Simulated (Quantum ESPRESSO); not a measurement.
## Electric field gradients in KHCO₃

```xyz
24
Lattice="3.6524 0.0000 0.0000 0.0000 5.6065 0.0000 -3.5619 0.0000 14.5727" Properties=species:S:1:pos:R:3 pbc="T T T"
K     -1.3035     2.6615     9.7034
K      1.3940     2.9450     4.8693
K     -0.3870     5.4648    12.1557
K      0.4775     0.1417     2.4170
H      0.1563     4.5336     7.4977
H     -0.0658     1.0729     7.0751
H     -1.8467     1.7304    14.3614
H      1.9372     3.8761     0.2113
C      0.9094     5.5183     9.0215
C     -0.8189     0.0882     5.5512
C     -2.5999     2.7150    12.8376
C      2.6904     2.8915     1.7352
O     -2.1198     5.4245    10.1082
O      2.2103     0.1820     4.4645
O      0.4293     2.6213    11.7509
O     -0.3388     2.9852     2.8219
O      0.5612     1.0040     8.4660
O     -0.4707     4.6025     6.1067
O     -2.2517     3.8073    13.3931
O      2.3422     1.7992     1.1797
O      0.5873     4.3557     8.4069
O     -0.4968     1.2508     6.1659
O     -2.2778     1.5524    13.4522
O      2.3683     4.0541     1.1205
```
Geometry: a computed entry of the Materials Project; it was not checked against measured cells. It is KHCO3 in P2₁/c; whether this form has been observed was not checked. Stability against distortions was not tested. Forces on the atoms reach 0.27 eV/Å at this level.

Convention: |Vzz| is the largest principal value, η_Q = (Vxx − Vyy)/Vzz, |C_Q| = |eQVzz/h|. Cores are frozen. Against all-electron runs on small test molecules, this scheme's |Vzz| missed by +10 % on K, −3 to +1 % on H, +9 % on C, −2 to +6 % on O.

Quadrupole moments taken as inputs (sizes, barn, from the tables of PySCF and pymatgen): ³⁹K 0.0585, ²H 0.00286, ¹⁷O 0.0256.

What do the calculations give at each independent site (field gradients by PBE PAW (JTH datasets; density from pw.x of a modified build of Quantum ESPRESSO, gradients reconstructed from it by a script), 30 Ha, k-mesh 6×4×2 through Γ)?


```tsv
site	site symmetry	Vzz (a.u.)	η_Q	∣C_Q∣ (MHz)
K (atoms 1, 2, 3, 4)	1	0.099	0.42	1.36 (³⁹K)
H (atoms 5, 6, 7, 8)	1	0.213	0.20	0.14 (²H)
C (atoms 9, 10, 11, 12)	1	0.325	0.86	–
O1 (atoms 13, 14, 15, 16)	1	-1.287	0.75	7.74 (¹⁷O)
O2 (atoms 17, 18, 19, 20)	1	1.188	0.85	7.14 (¹⁷O)
O3 (atoms 21, 22, 23, 24)	1	1.329	0.41	8.00 (¹⁷O)
```
